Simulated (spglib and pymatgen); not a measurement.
# GdZnAsO in P4/nmm

Space group P4/nmm, origin choice 1 (No. 129); a = b = 4.002 Å, c = 9.021 Å, α = β = γ = 90.00°

```json
[
 {"atom": "Gd", "site": "2c", "symmetry": "4mm", "x": "0.5000", "y": "0.0000", "z": "0.1258"},
 {"atom": "Zn", "site": "2b", "symmetry": "-4m2", "x": "0.5000", "y": "0.5000", "z": "0.5000"},
 {"atom": "As", "site": "2c", "symmetry": "4mm", "x": "0.0000", "y": "0.5000", "z": "0.3217"},
 {"atom": "O", "site": "2a", "symmetry": "-4m2", "x": "0.0000", "y": "0.0000", "z": "0.0000"}
]
```

### Question
How many optical modes are there at Γ, of which symmetry, and which show in IR and Raman spectra?

### Answer
Point group 4/mmm, 8 atoms in the primitive cell, 24 modes. Γ = 2A1g + 2B1g + 4Eg + 4A2u + 4Eu. Acoustic: A2u + Eu. IR active: 3A2u + 3Eu. Raman active: 2A1g + 2B1g + 4Eg. Silent: none. (Labels as in phonopy's character tables, standard setting.)

Structure: Materials Project mp-1078542, relaxed with DFT. (spglib and pymatgen; tolerance 0.01 Å.)
